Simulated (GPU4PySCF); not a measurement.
GPU4PySCF input file for diphenyl sulfone (C₁₂H₁₀O₂S), SMILES c1cc(S(=O)(c2ccccc2)=O)ccc1, PBE/def2-TZVPD. Coordinates come from a PBE0-D3(BJ)/def2-TZVP optimisation. The values are those of a single conformer.

```python
import numpy as np
import cupy as cp
from pyscf import gto, lo
from gpu4pyscf import dft
from gpu4pyscf.pop import esp
from gpu4pyscf.qmmm import mbis
from gpu4pyscf.properties import polarizability

mol = gto.M(
    atom='''
    O    -0.00163370   -1.25299317   -2.03831165
    S     0.00000000    0.00000000   -1.33449735
    O     0.00163370    1.25299318   -2.03831165
    C    -1.38729971    0.00150085   -0.23735432
    C    -1.91212337    1.21190209    0.19190299
    C    -2.99050811    1.20747927    1.06142840
    C    -3.53162453    0.00366757    1.49145557
    C    -3.00367059   -1.20108513    1.04822394
    C    -1.92516681   -1.20767920    0.17874117
    C     1.38729971   -0.00150085   -0.23735431
    C     1.92516681    1.20767919    0.17874117
    C     3.00367059    1.20108513    1.04822395
    C     3.53162454   -0.00366757    1.49145557
    C     2.99050811   -1.20747927    1.06142839
    C     1.91212336   -1.21190209    0.19190298
    H    -1.48715300    2.13860924   -0.17297136
    H    -3.41407467    2.14578280    1.39925304
    H    -4.37638535    0.00450205    2.17046671
    H    -3.43744454   -2.13836992    1.37576575
    H    -1.50989284   -2.13466629   -0.19642865
    H     1.50989284    2.13466629   -0.19642864
    H     3.43744453    2.13836992    1.37576576
    H     4.37638536   -0.00450206    2.17046670
    H     3.41407468   -2.14578280    1.39925302
    H     1.48715300   -2.13860924   -0.17297138
    ''',
    basis='def2-TZVPD',
    charge=0,
    spin=0,
    max_memory=12000,
    verbose=4,
)
mf = dft.RKS(mol, xc='pbe').density_fit(auxbasis='def2-universal-jkfit')
mf.grids.atom_grid = (99, 590)
mf.conv_tol = 1e-10
mf.max_cycle = 100
mf.kernel()
print('orbital energies / hartree', mf.mo_energy.get()[max(0, mol.nelectron // 2 - 10):mol.nelectron // 2 + 6].round(5))

# [left out here: the lines that compute and print the populations, bond orders and multipoles]
```

It prints:

```
PySCF version 2.14.0
CUDA Environment
    CuPy 14.2.0
    CUDA Path x86_64-linux
    CUDA Build Version 12090
    CUDA Driver Version 13020
    CUDA Runtime Version 12090
CUDA toolkit
    cuSolver (11, 7, 5)
    cuBLAS 120903
    cuTENSOR 20800
Device info
    Device name b'NVIDIA H100 80GB HBM3'
    Device global memory 79.18 GB
    CuPy memory fraction 0.9
    Num. Devices 1
GPU4PySCF 1.9.2
GPU4PySCF path  gpu4pyscf

[INPUT] verbose = 4
[INPUT] num. atoms = 25
[INPUT] num. electrons = 114
[INPUT] charge = 0
[INPUT] spin (= nelec alpha-beta = 2S) = 0
[INPUT] symmetry False subgroup None
[INPUT] Mole.unit = angstrom
[INPUT] Symbol           X                Y                Z      unit          X                Y                Z       unit  Magmom
[INPUT]  1 O     -0.001633700000  -1.252993170000  -2.038311650000 AA   -0.003087245570  -2.367813927251  -3.851850775010 Bohr   0.0
[INPUT]  2 S      0.000000000000   0.000000000000  -1.334497350000 AA    0.000000000000   0.000000000000  -2.521834505458 Bohr   0.0
[INPUT]  3 O      0.001633700000   1.252993180000  -2.038311650000 AA    0.003087245570   2.367813946148  -3.851850775010 Bohr   0.0
[INPUT]  4 C     -1.387299710000   0.001500850000  -0.237354320000 AA   -2.621616504589   0.002836195454  -0.448534659282 Bohr   0.0
[INPUT]  5 C     -1.912123370000   1.211902090000   0.191902990000 AA   -3.613389485680   2.290163039888   0.362644093585 Bohr   0.0
[INPUT]  6 C     -2.990508110000   1.207479270000   1.061428400000 AA   -5.651241301191   2.281805121390   2.005808976835 Bohr   0.0
[INPUT]  7 C     -3.531624530000   0.003667570000   1.491455570000 AA   -6.673803136496   0.006930702843   2.818442554257 Bohr   0.0
[INPUT]  8 C     -3.003670590000  -1.201085130000   1.048223940000 AA   -5.676114783511  -2.269721947988   1.980856163813 Bohr   0.0
[INPUT]  9 C     -1.925166810000  -1.207679200000   0.178741170000 AA   -3.638038015003  -2.282182934334   0.337771858484 Bohr   0.0
[...]
MBIS shell 26 from atom 12 C has population = 4.453593470930918 and width = 0.5020932346430877
MBIS shell 27 from atom 13 C has population = 1.6456205466680327 and width = 0.07660405466017331
MBIS shell 28 from atom 13 C has population = 4.497199534189296 and width = 0.5042838688899647
MBIS shell 29 from atom 14 C has population = 1.6408492461051283 and width = 0.07646371094131103
MBIS shell 30 from atom 14 C has population = 4.432759913751533 and width = 0.4987313371519694
MBIS shell 31 from atom 15 H has population = 0.8488039038895977 and width = 0.37808154453022774
MBIS shell 32 from atom 16 H has population = 0.8604517574122361 and width = 0.3800482648712867
MBIS shell 33 from atom 17 H has population = 0.8668969579206189 and width = 0.38091340573202526
MBIS shell 34 from atom 18 H has population = 0.8604544482430933 and width = 0.3800478710805531
MBIS shell 35 from atom 19 H has population = 0.8486138673042312 and width = 0.3780820783017136
MBIS shell 36 from atom 20 H has population = 0.8486138679443869 and width = 0.37808207948686434
MBIS shell 37 from atom 21 H has population = 0.8604544472904291 and width = 0.38004787009668806
MBIS shell 38 from atom 22 H has population = 0.8668969551294745 and width = 0.3809134040104777
MBIS shell 39 from atom 23 H has population = 0.8604517583432773 and width = 0.38004826517538426
MBIS shell 40 from atom 24 H has population = 0.8488039014226126 and width = 0.3780815440291877
MBIS Charge (a.u.)
O     -0.54170645
S      1.00656455
O     -0.54170645
C     -0.14446933
C     -0.07360920
C     -0.14282004
C     -0.09877976
C     -0.14271298
C     -0.07396835
C     -0.14446932
C     -0.07396835
C     -0.14271297
C     -0.09877976
C     -0.14282004
C     -0.07360921
H      0.15119611
H      0.13954823
H      0.13310305
H      0.13954554
H      0.15138614
H      0.15138614
H      0.13954554
H      0.13310305
H      0.13954823
H      0.15119611
MBIS Dipole x y z (a.u.)
O     -0.00004826    -0.11652251    -0.09156471
S     -0.00000000    -0.00000000    -0.16031653
O      0.00004826     0.11652251    -0.09156471
C     -0.07115797     0.00015383     0.03937748
C     -0.01268540    -0.04219151    -0.00279821
C      0.00747768    -0.03079074    -0.01278727
C      0.02621806     0.00005360    -0.02442459
C      0.00788087     0.03077492    -0.01257919
C     -0.01248686     0.04242860    -0.00237462
C      0.07115797    -0.00015382     0.03937748
C      0.01248686    -0.04242860    -0.00237462
C     -0.00788087    -0.03077491    -0.01257919
C     -0.02621806    -0.00005360    -0.02442459
C     -0.00747768     0.03079075    -0.01278727
C      0.01268540     0.04219151    -0.00279821
H      0.02198286     0.04748164    -0.02378881
H     -0.02114524     0.04633743     0.01614191
H     -0.04274614     0.00003749     0.03392985
H     -0.02164748    -0.04628360     0.01563005
H      0.02150432    -0.04744693    -0.02437765
H     -0.02150432     0.04744693    -0.02437765
H      0.02164748     0.04628360     0.01563005
H      0.04274614    -0.00003749     0.03392985
H      0.02114524    -0.04633742     0.01614191
H     -0.02198286    -0.04748164    -0.02378881
MBIS Quadrupole xx yy zz xy xz yz (a.u.)
O     -4.27822799    -4.33142593    -4.29090895    -0.00015491    -0.00005704    -0.03772891
S     -8.10918332    -8.18580836    -8.13663461    -0.00037797    -0.00000000     0.00000000
O     -4.27822801    -4.33142594    -4.29090897    -0.00015491     0.00005704     0.03772891
C     -4.44981191    -4.61973231    -4.34507263    -0.00183953     0.17074673    -0.00224323
C     -4.36768003    -4.42599667    -4.30383791     0.03305628     0.14501300    -0.03179407
C     -4.53905144    -4.58442964    -4.47381238    -0.04507142     0.13431297     0.03279516
C     -4.39865801    -4.59359662    -4.35897375    -0.00155809     0.09184537    -0.00178647
C     -4.53799395    -4.58440128    -4.47431526     0.04310115     0.13437582    -0.03542522
C     -4.36969572    -4.42684511    -4.30383909    -0.03499583     0.14488805     0.02896242
C     -4.44981188    -4.61973229    -4.34507261    -0.00183953    -0.17074673     0.00224323
C     -4.36969572    -4.42684512    -4.30383909    -0.03499583    -0.14488805    -0.02896242
C     -4.53799395    -4.58440129    -4.47431526     0.04310115    -0.13437581     0.03542522
C     -4.39865802    -4.59359662    -4.35897376    -0.00155808    -0.09184537     0.00178647
C     -4.53905146    -4.58442965    -4.47381240    -0.04507142    -0.13431297    -0.03279516
C     -4.36768004    -4.42599668    -4.30383792     0.03305628    -0.14501300     0.03179407
H     -0.47901973    -0.47860061    -0.48309285    -0.00609049    -0.00654720     0.00352352
H     -0.49047086    -0.49261735    -0.49387852     0.00676365    -0.00877270    -0.00573370
H     -0.50519970    -0.48375857    -0.50592059     0.00012846    -0.00160714     0.00012806
H     -0.49061592    -0.49259711    -0.49375352    -0.00669016    -0.00878805     0.00584462
H     -0.47887977    -0.47850918    -0.48303918     0.00614472    -0.00653118    -0.00338012
H     -0.47887977    -0.47850918    -0.48303918     0.00614472     0.00653118     0.00338012
H     -0.49061592    -0.49259710    -0.49375352    -0.00669016     0.00878805    -0.00584462
H     -0.50519969    -0.48375856    -0.50592058     0.00012846     0.00160714    -0.00012806
H     -0.49047086    -0.49261735    -0.49387852     0.00676365     0.00877270     0.00573370
H     -0.47901973    -0.47860061    -0.48309285    -0.00609049     0.00654720    -0.00352352
MBIS Octupole xxx yyy zzz xxy xxz xyy xyz xzz yyz yzz (a.u.)
O      0.00066888    -0.10840404    -0.08329363     0.02837287     0.00642810    -0.00021009    -0.00421603     0.00005522    -0.13635685    -0.04605693
S      0.00000000    -0.00000001    -0.13721825    -0.00000000    -0.68106667    -0.00000000    -0.00421603    -0.00000000     0.35319290    -0.00000000
O     -0.00066889     0.10840404    -0.08329362    -0.02837287     0.00642810     0.00021009    -0.00421603    -0.00005522    -0.13635685     0.04605693
C     -0.38975177    -0.00001144     0.13645496     0.00273407     0.14537601     0.14104710    -0.00421603    -0.16595702    -0.11196123    -0.00140548
C      0.04731059    -0.11822950    -0.05396881    -0.08610652    -0.09197113    -0.20804901    -0.00421603     0.03590886     0.13651894    -0.12396079
C     -0.03538554    -0.10611563    -0.08148905    -0.08804689     0.10146125     0.20180337    -0.00421603    -0.08130819    -0.17831120    -0.10683531
C      0.31473812     0.00075218    -0.30102491    -0.00303861    -0.06311232    -0.16291831    -0.00421603     0.08244557     0.12334898     0.00265321
C     -0.03259318     0.10523343    -0.07884548     0.09167989     0.10352215     0.19981003    -0.00421603    -0.07905817    -0.18078700     0.10451742
C      0.04790127     0.12063450    -0.05108792     0.08279388    -0.09028015    -0.21053109    -0.00421603     0.03805627     0.13348577     0.12708310
C      0.38975176     0.00001145     0.13645497    -0.00273407     0.14537601    -0.14104710    -0.00421603     0.16595702    -0.11196122     0.00140548
C     -0.04790127    -0.12063450    -0.05108792    -0.08279388    -0.09028015     0.21053109    -0.00421603    -0.03805627     0.13348576    -0.12708311
C      0.03259319    -0.10523343    -0.07884547    -0.09167988     0.10352215    -0.19981003    -0.00421603     0.07905817    -0.18078700    -0.10451741
C     -0.31473811    -0.00075218    -0.30102490     0.00303861    -0.06311232     0.16291832    -0.00421603    -0.08244557     0.12334898    -0.00265321
C      0.03538554     0.10611564    -0.08148905     0.08804689     0.10146125    -0.20180337    -0.00421603     0.08130819    -0.17831120     0.10683531
C     -0.04731060     0.11822949    -0.05396882     0.08610652    -0.09197113     0.20804901    -0.00421603    -0.03590886     0.13651894     0.12396080
H      0.00891713     0.02041388    -0.01311464     0.00403035    -0.00682730    -0.00307163    -0.00421603     0.00145137    -0.00181250     0.00330596
H     -0.00901572     0.01615641     0.00189801     0.00276607     0.00630367     0.00377780    -0.00421603    -0.00595182    -0.00388154     0.00139228
H     -0.00409654     0.00003165    -0.00018057    -0.00013007     0.00446997    -0.01165882    -0.00421603    -0.00376425     0.00900849     0.00011928
H     -0.00908750    -0.01616686     0.00181613    -0.00266338     0.00634052     0.00359457    -0.00421603    -0.00589594    -0.00410660    -0.00144166
H      0.00849799    -0.02031459    -0.01340376    -0.00413777    -0.00683144    -0.00329810    -0.00421603     0.00149315    -0.00211363    -0.00323748
H     -0.00849799     0.02031459    -0.01340376     0.00413777    -0.00683144     0.00329810    -0.00421603    -0.00149315    -0.00211363     0.00323748
H      0.00908750     0.01616686     0.00181613     0.00266338     0.00634052    -0.00359457    -0.00421603     0.00589594    -0.00410660     0.00144166
H      0.00409655    -0.00003166    -0.00018057     0.00013007     0.00446997     0.01165882    -0.00421603     0.00376425     0.00900849    -0.00011928
H      0.00901572    -0.01615641     0.00189801    -0.00276607     0.00630367    -0.00377780    -0.00421603     0.00595182    -0.00388154    -0.00139228
H     -0.00891712    -0.02041388    -0.01311464    -0.00403035    -0.00682730     0.00307163    -0.00421603    -0.00145137    -0.00181250    -0.00330596
MBIS radial moments <r^2> <r^3> <r^4> (a.u.)
O     12.90056287    25.09407745    59.30781098
S     24.43162630    64.67053665   215.94414031
O     12.90056292    25.09407759    59.30781146
C     13.41461685    32.49425293    95.64038399
C     13.09751461    31.68789900    93.28335003
C     13.59729345    33.34032415    99.48698601
C     13.35122838    32.59548087    96.86786124
C     13.59671049    33.33877219    99.48269598
C     13.10037992    31.69792146    93.32306575
C     13.41461677    32.49425266    95.64038298
C     13.10037992    31.69792148    93.32306581
C     13.59671050    33.33877221    99.48269607
C     13.35122840    32.59548095    96.86786152
C     13.59729350    33.34032433    99.48698674
C     13.09751463    31.68789906    93.28335020
H      1.44071319     2.70235741     6.12967009
H      1.47696672     2.78852805     6.36920949
H      1.49487885     2.82920455     6.47892950
H      1.47696655     2.78851918     6.36916733
H      1.44042812     2.70193461     6.12901795
H      1.44042813     2.70193464     6.12901803
H      1.47696654     2.78851915     6.36916725
H      1.49487883     2.82920450     6.47892935
H      1.47696673     2.78852806     6.36920952
H      1.44071318     2.70235739     6.12967003
MBIS charges [-0.5417  1.0066 -0.5417 -0.1445 -0.0736 -0.1428 -0.0988 -0.1427 -0.074
 -0.1445 -0.074  -0.1427 -0.0988 -0.1428 -0.0736  0.1512  0.1395  0.1331
  0.1395  0.1514  0.1514  0.1395  0.1331  0.1395  0.1512]
static polarisability / bohr^3 [[201.628   0.257  -0.   ]
 [  0.257 163.573   0.   ]
 [ -0.      0.    136.617]]
```

The calculation finished and met its thresholds.
